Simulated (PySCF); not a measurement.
Cl₂GeH, charge +1, multiplicity 1. Atoms are numbered in the order given.

```xyz
4

Cl     0.0000    -1.7430     0.5432
Ge     0.0000     0.0000    -0.5138
Cl     0.0000     1.7430     0.5432
H      0.0000     0.0000    -2.0284
```
Charge +1, spin multiplicity 1.

Geometry optimised at ωB97X-D3(BJ)/def2-TZVP. The multiplicity is an assumed one; other spin states were not compared. The isomer is the one that the SMILES or the coordinates give; other isomers of the formula were not compared.

Calculation: ωB97X/def2-TZVPD (PySCF).

Symmetry labels are those of the subgroup C2v that the program uses (full group C2v).

Task: List the valence orbital energies around the gap with their symmetry. (Estimate from the structure and the level; the computed values follow.)

Result: 
```tsv
orbital	symmetry	energy (eV)
HOMO−7	B2	-32.35
HOMO−6	A1	-24.74
HOMO−5	A1	-20.67
HOMO−4	B2	-20.39
HOMO−3	B1	-19.15
HOMO−2	A1	-18.22
HOMO−1	A2	-18.20
HOMO	B2	-18.02
LUMO	B1	-7.00
LUMO+1	A1	-5.69
LUMO+2	B2	-3.15
LUMO+3	A1	-2.40
```
